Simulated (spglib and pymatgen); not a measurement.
Simulated powder pattern, Cu Kα1, λ = 1.54056 Å (kinematic, ideal powder, no thermal factors, no anomalous dispersion; the 14 strongest lines at most, above 1 %, up to 2θ = 90°):

```tsv
2θ (°)	I/Imax (%)
15.00	27
28.94	16
30.25	100
35.08	29
38.34	21
46.09	10
50.45	47
52.93	9.0
59.96	41
62.92	9.5
70.71	4.4
74.12	6.6
82.11	17
84.72	14
```

**Question.** Pick the candidate that matches the pattern.
A. Ti(SeO3)2, P2₁/c (No. 14), a = 4.7643 Å, b = 8.3411 Å, c = 6.7997 Å, α = γ = 90.00°, β = 110.73°
B. Eu2Ti2O7, Fd-3m, origin choice 1 (No. 227), a = b = c = 10.2247 Å, α = β = γ = 90.00°
C. Eu3NbO6, P2₁/c (No. 14), a = 5.7667 Å, b = 6.0355 Å, c = 10.1152 Å, α = γ = 90.00°, β = 124.74°
D. Eu(BO2)3, C2/c (No. 15), a = 9.8101 Å, b = 8.1403 Å, c = 6.3026 Å, α = γ = 90.00°, β = 126.72°

**Answer.** B, Eu2Ti2O7, Fd-3m, origin choice 1 (No. 227), a = b = c = 10.2247 Å, α = β = γ = 90.00°

Other candidates: Eu(BO2)3, DFT-relaxed, Materials Project mp-22248; Eu3NbO6, DFT-relaxed, Materials Project mp-1188621; Ti(SeO3)2, DFT-relaxed, Materials Project mp-29260.

The structure is the DFT-relaxed one (GGA, GGA+U or r2SCAN) of Materials Project entry mp-505801. Worked out with spglib and pymatgen to 0.01 Å.
